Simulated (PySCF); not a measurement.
Gas-phase reaction: 2 InCl + 3 Br2 → 2 InBr3 + Cl2

Computed with PySCF and rigid-rotor harmonic-oscillator thermochemistry at 1 bar. † marks an energy on the PBE0/def2-TZVP geometry and frequencies; other levels use their own. All species are closed-shell singlets. B3LYP is the form with VWN-RPA correlation. In: scalar-relativistic def2 core potential, no spin-orbit coupling. Br: all electrons, no relativistic terms.

M06-2X/def2-TZVP† gives ΔH°(298 K) = -508 kJ.

### Question
What do B3LYP/def2-TZVP†, PBE0/def2-TZVP, PBE/def2-SVP give?

### Answer
B3LYP/def2-TZVP†: -388 kJ; PBE0/def2-TZVP: -460 kJ; PBE/def2-SVP: -397 kJ. For scale, ΔH°(298 K) is -508 kJ at this level, -477 kJ at ωB97M-V/def2-TZVP†, and runs from -574 to -263 kJ over the 18 levels computed.
